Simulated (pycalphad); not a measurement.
Computed with pycalphad from the COST 507 light-alloy database (1999), at 1 atm. The database dates from 1999; later assessments differ in places, in temperatures and in the compounds included. Phase fractions are per mole of atoms.

**Question.** Give the equilibrium state of Ce-84.9Al (at.%) at 1470 K.

**Answer.** LIQUID, fraction 0.966, with 85.1 Al at.%; AL11_CEND3H, fraction 0.034, with 78.6 Al at.%.

**Question.** Give the equilibrium state of Ce-84.9Al (at.%) at 1270 K.

**Answer.** AL11_CEND3L, fraction 0.515, with 78.6 Al at.%; LIQUID, fraction 0.485, with 91.6 Al at.%.

Database names, with the compositions (at.%) that they take in these runs: AL11_CEND3H: Al 79 Ce 21; AL11_CEND3L: Al 79 Ce 21.
